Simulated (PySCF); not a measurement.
Gas-phase reaction: InH + 2 Br2 → InBr3 + HBr

Method: PySCF energies (xtb for GFN2) plus ideal-gas RRHO corrections (1 bar). † marks an energy on the PBE0/def2-TZVP geometry and frequencies; other levels use their own. MP2 and CCSD(T) freeze the core. All species are closed-shell singlets. In: scalar-relativistic def2 core potential, no spin-orbit coupling. Br: all electrons, no relativistic terms. InH: computed as isolated molecules; such fragments, hydroxides, amides, oligomers or adducts are transient or little studied in the gas. MP2 isn't extrapolated to the basis-set limit; its ΔH°(298 K) is -646.2 kJ in def2-SVP and -608.5 kJ in def2-TZVPP. CCSD(T) isn't extrapolated to the basis-set limit; its ΔH°(298 K) is -598.2 kJ in def2-SVP and -579.3 kJ in def2-TZVPP. The harmonic model lacks anharmonicity and excited electronic states, which grow with temperature; levels with a mode under 35 cm⁻¹ are left out. Soft modes under 120 cm⁻¹ make the harmonic entropy rough for InBr3.

| level | ΔE electronic, kJ | ΔH°(298 K), kJ | ΔS°(298 K), J/K | ΔG°(1000 K), kJ |
|---|---|---|---|---|
| CCSD(T)/def2-SVP† | -608 | -598 | -124 | -477 |
| CCSD(T)/def2-TZVPP† | -589 | -579 | -124 | -458 |
| GFN2-xTB | -412 | -402 | -120 | -285 |
| MP2/def2-TZVPP† | -618 | -608 | -124 | -488 |
| PBE/def2-SVP | -540 | -530 | -124 | -410 |
| PBE/def2-TZVP† | -532 | -523 | -124 | -402 |
| PBE0/def2-QZVP† | -566 | -557 | -124 | -436 |
| PBE0/def2-SVP† | -579 | -569 | -124 | -448 |
| r2SCAN/def2-TZVP† | -591 | -582 | -124 | -461 |
| LDA/def2-TZVP† | -572 | -562 | -124 | -441 |
ΔH° is lowest at MP2/def2-TZVPP† and highest at GFN2-xTB. No reference value is set beside these.
